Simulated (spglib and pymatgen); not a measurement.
An unreduced description of a crystal follows.

```cif
data_Ni12P7Zr2
_chemical_formula_sum 'Ni12 P7 Zr2'
_space_group_name_H-M_alt 'P 1'
_space_group_IT_number 1
_cell_length_a 8.93425
_cell_length_b 9.62011
_cell_length_c 8.93425
_cell_angle_alpha 158.234
_cell_angle_beta 120.000
_cell_angle_gamma 62.332
loop_
_space_group_symop_operation_xyz
  'x, y, z'
loop_
_atom_site_label
_atom_site_type_symbol
_atom_site_fract_x
_atom_site_fract_y
_atom_site_fract_z
_atom_site_occupancy
Ni1 Ni 0.64293 0.84053 0.76607 1
Ni2 Ni 0.81383 0.84053 0.24487 1
Ni3 Ni 0.74253 0.34053 0.51457 1
Ni4 Ni 0.42883 0.34053 0.29597 1
Ni5 Ni 0.47523 0.84053 0.42267 1
Ni6 Ni 0.95403 0.84053 0.73057 1
Ni7 Ni 0.92413 0.34053 0.98657 1
Ni8 Ni 0.70553 0.34053 0.08167 1
Ni9 Ni 0.29743 0.84053 0.90627 1
Ni10 Ni 0.98953 0.84053 0.07717 1
Ni11 Ni 0.23353 0.34053 0.79127 1
Ni12 Ni 0.13843 0.34053 0.47757 1
P1 P 0.74353 0.84053 0.44797 1
P2 P 0.98023 0.34053 0.77037 1
P3 P 0.27213 0.84053 0.14927 1
P4 P 0.57083 0.84053 0.97657 1
P5 P 0.44973 0.34053 0.06357 1
P6 P 0.86217 0.34053 0.35794 1
P7 P 0.15653 0.34053 0.23987 1
Zr1 Zr 0.19550 0.84053 0.52460 1
Zr2 Zr 0.52883 0.34053 0.69127 1
```

Question: Reduce this cell to its standard setting and name the space group.

Answer: Hexagonal, point group -6, Pearson symbol hP21; the primitive cell holds 21 atoms. Sites, in one of the equivalent choices of origin:

Space group P-6 (No. 174); a = 8.9342 Å, b = 8.9342 Å, c = 3.5673 Å, α = 90.00°, β = 90.00°, γ = 120.00°

| atom | site | symmetry | x | y | z |
|---|---|---|---|---|---|
| Zr | 1e | -6.. | 0.6667 | 0.3333 | 0.0000 |
| Zr | 1b | -6.. | 0.0000 | 0.0000 | 0.5000 |
| Ni | 3j | m.. | 0.2714 | 0.2333 | 0.0000 |
| Ni | 3k | m.. | 0.2415 | 0.4474 | 0.5000 |
| Ni | 3j | m.. | 0.0571 | 0.5100 | 0.0000 |
| Ni | 3k | m.. | 0.3817 | 0.1019 | 0.5000 |
| P | 1c | -6.. | 0.3333 | 0.6667 | 0.0000 |
| P | 3j | m.. | 0.0390 | 0.2542 | 0.0000 |
| P | 3k | m.. | 0.6247 | 0.0766 | 0.5000 |

Coordinates from mp-18648 of the Materials Project (computed, not measured). Analysis: spglib and pymatgen, 0.01 Å.
